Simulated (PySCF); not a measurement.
C2H4BF, SMILES C=CBF. Geometry optimised at B3LYP-D3(BJ)/def2-SVP. The values are those of a single conformer.

Level of theory: B3LYP-D3(BJ)/def2-SVP run with PySCF.

Harmonic wavenumbers (cm⁻¹): 133, 262, 468, 536, 911, 918, 1021, 1050, 1087, 1120, 1264, 1359, 1448, 1678, 2597, 3119, 3138, 3213. Rotational constants (GHz): 43.26, 3.993, 3.656; symmetry number 1.

**Question.** Work out the zero-point energy and the ideal-gas rigid-rotor harmonic-oscillator thermochemistry at 298.15 K and 1 atm.

**Answer.** ZPE = ½ Σ hcν = ½ × 25320 cm⁻¹ = 36.20 kcal/mol. H − E(el) = 39.72 kcal/mol. Entropy in cal/(mol K): translation 38.09, rotation 23.75, vibration 6.50, total 68.33. G − E(el) = 19.35 kcal/mol. Cp = 16.72 cal/(mol K). Modes under 150 cm⁻¹ make the vibrational entropy uncertain.
